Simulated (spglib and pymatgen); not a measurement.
# EuMg2Cu9 in P6₃/mmc

Space group P6₃/mmc (No. 194); a = b = 5.0707 Å, c = 16.0886 Å, α = β = 90.00°, γ = 120.00°

```csv
atom,site,symmetry,x,y,z
Eu,2d,-6m2,0.6667,0.3333,0.2500
Mg,4f,3m.,0.6667,0.3333,0.0319
Cu,2c,-6m2,0.3333,0.6667,0.2500
Cu,12k,.m.,0.1684,0.3368,0.1220
Cu,2b,-6m2,0.0000,0.0000,0.2500
Cu,2a,-3m.,0.0000,0.0000,0.0000
```

### Question
Generate every atomic position in the conventional cell.

### Answer
24 atoms, in fractional coordinates:

| atom | x | y | z |
|---|---|---|---|
| Eu | 0.3333 | 0.6667 | 0.7500 |
| Eu | 0.6667 | 0.3333 | 0.2500 |
| Mg | 0.3333 | 0.6667 | 0.5319 |
| Mg | 0.3333 | 0.6667 | 0.9681 |
| Mg | 0.6667 | 0.3333 | 0.0319 |
| Mg | 0.6667 | 0.3333 | 0.4681 |
| Cu | 0.3333 | 0.6667 | 0.2500 |
| Cu | 0.6667 | 0.3333 | 0.7500 |
| Cu | 0.1684 | 0.3368 | 0.1220 |
| Cu | 0.1684 | 0.3368 | 0.3780 |
| Cu | 0.1684 | 0.8316 | 0.1220 |
| Cu | 0.1684 | 0.8316 | 0.3780 |
| Cu | 0.3368 | 0.1684 | 0.6220 |
| Cu | 0.3368 | 0.1684 | 0.8780 |
| Cu | 0.6632 | 0.8316 | 0.1220 |
| Cu | 0.6632 | 0.8316 | 0.3780 |
| Cu | 0.8316 | 0.1684 | 0.6220 |
| Cu | 0.8316 | 0.1684 | 0.8780 |
| Cu | 0.8316 | 0.6632 | 0.6220 |
| Cu | 0.8316 | 0.6632 | 0.8780 |
| Cu | 0.0000 | 0.0000 | 0.2500 |
| Cu | 0.0000 | 0.0000 | 0.7500 |
| Cu | 0.0000 | 0.0000 | 0.0000 |
| Cu | 0.0000 | 0.0000 | 0.5000 |

Structure: Materials Project mp-13223, relaxed with DFT. By spglib and pymatgen, symprec 0.01 Å.
